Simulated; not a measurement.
Output of an unnamed-code run (abridged):

```
WARN basis.ecutwfc = 420 eV, the default
WARN dft: RAYON_NUM_THREADS=1 ignored (pool sized by the plan → 1); use --threads N
Pseudopotentials: kind: paw
Pseudopotential: Rb, paw, valence charge 9
Pseudopotential: Os, paw, valence charge 16
Pseudopotential: O, paw, valence charge 6
Crystal: 18 atoms, lattice volume = 261.573 Å³
Basis set: ecut = 420 eV, 5029 PW (Γ)
Bands: 95, of which v1, the nominal top of the filled ones, is band 77 counted from 1 (76 counted from 0)
Symmetry: 1 space group operations
Space group: P1 (ITA 1), of the structure as read, at distance tolerance 6.4e-5 Å
k-points: 14 of 27 (time reversal used)
PAW frozen core: Rb, regenerated for the run's functional, and the local potential with it
PAW frozen core: Os, regenerated for the run's functional, and the local potential with it
PAW frozen core: O, regenerated for the run's functional, and the local potential with it
Initial density: superposition of atomic densities (neutral atoms: chi_scale 0, normalization atom), corrected by the library's trained network
Initial wavefunctions: pseudopotential atomic-orbital guess
Eigensolver: davidson
Functional: x = slater, c = lda
SCF iter   1: F=—  HF=-57469.902311 eV  |F-HF|=—  |Δ(HF+E_count)|=         —  Δρ=1.65e-2  dr2=6.59e-1  ethr=1.77e-3  ⟨swp⟩=5.8  Hψ=4995  notcnv=0  defer=60
all-band conjugate gradients solve this SCF's bands
preconditioner: auto → LDOS
SCF iter   2: F=—  HF=-57469.798397 eV  |F-HF|=—  |Δ(HF+E_count)|=   1.04e-1  S|Δr|=    0.00e0  Δρ=5.95e-3  dr2=6.90e-2  ethr=4.28e-4  ⟨swp⟩=2.0  Hψ=2169  notcnv=0  defer=154
SCF iter   3: F=—  HF=-57469.788589 eV  |F-HF|=—  |Δ(HF+E_count)|=   9.81e-3  S|Δr|=    0.00e0  Δρ=3.63e-3  dr2=3.20e-2  ethr=4.48e-5  ⟨swp⟩=2.0  Hψ=2204  notcnv=0  defer=154
SCF iter   4: F=—  HF=-57469.783055 eV  |F-HF|=—  |Δ(HF+E_count)|=   5.53e-3  S|Δr|=    0.00e0  Δρ=1.23e-3  dr2=5.56e-3  ethr=2.08e-5  ⟨swp⟩=2.0  Hψ=1742  notcnv=0  defer=154
SCF iter   5: F=—  HF=-57469.782355 eV  |F-HF|=—  |Δ(HF+E_count)|=   7.00e-4  S|Δr|=    0.00e0  Δρ=6.07e-4  dr2=1.38e-3  ethr=3.61e-6  ⟨swp⟩=2.1  Hψ=1488  notcnv=0  defer=154
SCF iter   6: F=—  HF=-57469.782164 eV  |F-HF|=—  |Δ(HF+E_count)|=   1.91e-4  S|Δr|=    0.00e0  Δρ=2.77e-4  dr2=2.92e-4  ethr=8.94e-7  ⟨swp⟩=2.4  Hψ=1875  notcnv=0  defer=154
SCF iter   7: F=—  HF=-57469.782128 eV  |F-HF|=—  |Δ(HF+E_count)|=   3.57e-5  S|Δr|=    0.00e0  Δρ=1.12e-4  dr2=4.24e-5  ethr=1.89e-7  ⟨swp⟩=1.6  Hψ=1283  notcnv=0  defer=154
SCF iter   8: F=—  HF=-57469.781770 eV  |F-HF|=—  |Δ(HF+E_count)|=   3.58e-4  S|Δr|=    0.00e0  Δρ=5.18e-5  dr2=8.48e-6  ethr=2.75e-8  ⟨swp⟩=2.4  Hψ=1752  notcnv=0  defer=154
SCF iter   9: F=—  HF=-57469.781769 eV  |F-HF|=—  |Δ(HF+E_count)|=   1.12e-6  S|Δr|=    0.00e0  Δρ=2.35e-5  dr2=1.67e-6  ethr=5.51e-9  ⟨swp⟩=3.0  Hψ=2204  notcnv=0  defer=154
SCF iter  10: F=—  HF=-57469.781769 eV  |F-HF|=—  |Δ(HF+E_count)|=   2.09e-7  S|Δr|=    0.00e0  Δρ=9.57e-6  dr2=2.55e-7  ethr=1.09e-9  ⟨swp⟩=2.0  Hψ=1254  notcnv=0  defer=154
SCF iter  11: F=-57469.781769 eV  HF=-57469.781769 eV  |F-HF|=7.82e-8  |Δ(HF+E_count)|=   3.50e-8  S|Δr|=    0.00e0  Δρ=4.87e-6  dr2=8.57e-8  ethr=6.49e-11  ⟨swp⟩=10.6  Hψ=5753  notcnv=0
SCF 1 converged in 11 iterations: F = -57469.781769 eV  dr2 = 8.57e-8
SCF converged after 11 iterations
Stability not checked (fill_not_monotonic)
Free energy (F): -57469.781769 eV
Harris-Foulkes:  -57469.781769 eV  (|F-HF|=7.82e-8)
Internal energy: -57469.764507 eV  (E = F + TS)
E sigma→0 (E₀):  -57469.777453 eV
Entropy (-TS):   -0.017262 eV (-0.959 meV/atom)
Fermi energy:    8.343102 eV
Step filling:    the computed levels leave a gap of 0.0042 eV = 0.0 smearing widths
--- Per-component energies (eV) ---
  E_band       = -1613.792900
  E_kinetic    = 4692.841401
  E_local      = -15929.023218  (includes V_loc(G=0)·N_el)
  E_nonlocal   = 979.359549
  E_hartree    = 6261.296563
  E_xc         = -2168.878326
  E_vxc        = -2501.636381  (∫ρ·V_xc dr)
  E_paw        = -41799.458428  (= ΣΔE_a)
  E_vpaw       = -1377.951492  (= ΣTr[D̂ρ^β])
  E_aug_tail   = 0.029452  (compensation charges beyond the density's cutoff)
  E_ewald      = -9509.088012
  E_core_change = 3.156512  (= ΣΔE_core)
  E_smearing   = -0.017262  (= −TS)
  E_closure    = -0.000000  (closes the sum)
  Σ components = -57469.781769   (vs F -57469.781769, Δ=0.00e0)
--- Forces (eV/Å), atoms counted from 1 ---
  atom   1  Rb     0.05923371    -0.01209095    -0.08185075
  atom   2  Rb     0.06063203    -0.09528101     0.05652086
  atom   3  Os     2.20145079    -2.67259697     1.85423908
  atom   4  Os    -1.57753945    -0.96632660    -1.51748970
  atom   5  Os     0.37676000    -0.75851916     1.85989351
  atom   6  Os     0.08786945     2.26702081    -3.21474730
  atom   7  O      0.41722191    -0.12278134     0.95358065
  atom   8  O      0.35488169    -0.30354463    -0.01838683
  atom   9  O     -0.08355243    -0.92303917     0.66840946
  atom  10  O     -0.38781431     1.79207590    -1.23034007
  atom  11  O      0.79274471     0.23954866     0.95813959
  atom  12  O     -1.31395430    -0.01626733    -0.92095419
  atom  13  O      0.72871976    -0.10106105    -1.09437256
  atom  14  O      0.85000646    -0.53881833    -0.46973554
  atom  15  O      0.20498984     1.10597140     1.24920721
  atom  16  O     -0.66568983    -0.99602419     0.30796977
  atom  17  O     -0.47308623    -0.30521073     1.42095871
  atom  18  O     -1.63291999     2.40694612    -0.78099146
  max |Σ_I F_I| component: 5.04e-5 eV/Å
--- Stress (GPa, compression-positive) ---
       -3.776371      -1.044334       1.154922
       -1.044334      -4.172789      -1.449767
        1.154922      -1.449767      -5.344946
  P = ⅓ Tr σ = -4.4314 GPa (-44.314 kbar)
  The stress holds the Pulay correction. Without it, at fixed plane waves, as pw.x and ABINIT print it: P = -5.1862 GPa
--- Band table (eV; the first three rows and the last of 14) ---
  k-point 0: bands = ["-80.0337", "-79.9363", "-79.7291", "-79.3794", "-39.5296", "-39.5154", "-39.4390", "-39.3524", "-39.3143", "-39.2839", "-39.1167", "-39.0547", "-39.0079", "-38.8059", "-38.7370", "-38.6922", "-17.8960", "-17.7436", "-11.9607", [...]
  k-point 1: bands = ["-80.0337", "-79.9363", "-79.7291", "-79.3794", "-39.5291", "-39.5155", "-39.4386", "-39.3513", "-39.3136", "-39.2843", "-39.1164", "-39.0558", "-39.0092", "-38.8060", "-38.7373", "-38.6925", "-17.8953", "-17.7439", "-11.8793", [...]
  k-point 2: bands = ["-80.0337", "-79.9363", "-79.7291", "-79.3794", "-39.5292", "-39.5151", "-39.4389", "-39.3522", "-39.3143", "-39.2834", "-39.1166", "-39.0547", "-39.0079", "-38.8065", "-38.7375", "-38.6933", "-17.8955", "-17.7437", "-11.7613", [...]
  k-point 13: bands = ["-80.0337", "-79.9363", "-79.7291", "-79.3794", "-39.5295", "-39.5152", "-39.4383", "-39.3503", "-39.3136", "-39.2838", "-39.1166", "-39.0561", "-39.0099", "-38.8065", "-38.7372", "-38.6930", "-17.8951", "-17.7439", [...]
```

The structure:

```xyz
18
Lattice="0.0000 5.0760 5.0760 5.0760 0.0000 5.0760 5.0760 5.0760 0.0000" Properties=species:S:1:pos:R:3 pbc="T T T"
Rb    -0.0617     0.0676     0.1537
Rb     2.5486     2.5938     2.5076
Os     6.2772     3.8349     3.6824
Os     3.8887     3.8508     6.3999
Os     3.8411     6.3681     3.7777
Os     6.4019     6.2394     6.3955
O      7.7004     5.7729     7.5583
O      6.9087     5.0460     5.0396
O      7.5884     9.6090     7.5461
O      3.2158     5.0222     5.1751
O      7.5473     7.5957     5.5855
O      5.1453     6.9624     5.1364
O      7.5492     7.6213     9.6014
O      5.0240     3.2009     5.0698
O      5.6771     7.5407     7.5317
O      5.1507     5.0759     7.0763
O      9.5547     7.5985     7.5255
O      5.0244     4.9819     3.2195
```

What input produced this log?

Other spellings and defaults could give the same log, and not every line can be read from it. The input that was run (DFT, LDA (PW92), plane waves, default PAW files made with PBE):

Input for the unnamed code:
```yaml
crystal:
  lattice:
    - [0.00000000, 5.07599500, 5.07599500]
    - [5.07599500, 0.00000000, 5.07599500]
    - [5.07599500, 5.07599500, 0.00000000]
  atoms:
    - { symbol: Rb, position: [0.02787100, 0.00241100, -0.01455900] }
    - { symbol: Rb, position: [0.25145400, 0.24256400, 0.25953100] }
    - { symbol: Os, position: [0.12214900, 0.60330900, 0.63333900] }
    - { symbol: Os, position: [0.62666600, 0.63414900, 0.13195500] }
    - { symbol: Os, position: [0.62103000, 0.12318900, 0.63352800] }
    - { symbol: Os, position: [0.61396900, 0.64598200, 0.61523500] }
    - { symbol: O, position: [0.55464500, 0.93438500, 0.58264700] }
    - { symbol: O, position: [0.31294000, 0.67989500, 0.68115500] }
    - { symbol: O, position: [0.94234800, 0.54428200, 0.95068100] }
    - { symbol: O, position: [0.68769600, 0.33182100, 0.30170600] }
    - { symbol: O, position: [0.55496800, 0.54541700, 0.94143600] }
    - { symbol: O, position: [0.68493700, 0.32696500, 0.68669700] }
    - { symbol: O, position: [0.95287000, 0.93866300, 0.54856500] }
    - { symbol: O, position: [0.31979800, 0.67897500, 0.31078800] }
    - { symbol: O, position: [0.92546000, 0.55831900, 0.56009300] }
    - { symbol: O, position: [0.68966400, 0.70439900, 0.31032200] }
    - { symbol: O, position: [0.54859400, 0.93396400, 0.94836200] }
    - { symbol: O, position: [0.31294200, 0.32131100, 0.66851900] }
kpoints:
  mp_grid: { grid: [3, 3, 3] }
hamiltonian:
  xc: lda
  pseudopotentials: { kind: paw }
scf:
  occupations: { method: methfessel_paxton, width: 0.1 }
output:
  forces: true
  eigenvalues: true
  stress: true
```

The starting cell comes from a database of computed structures (which also holds hypothetical and non-ambient phases and stackings), without a prior relaxation at this level. Its atoms were displaced at random from the sites of space group no. 227. Spin-orbit coupling is off. Spin polarisation is off. With a pressure of about -4 GPa the cell is away from its equilibrium volume at this level. Forces in this geometry exceed 1 eV/Å. The unnamed code's pressure includes its estimate of the finite-basis (Pulay) stress. Without the estimate this run gives -5.19 GPa.

The unnamed code is a program for electronic structure.
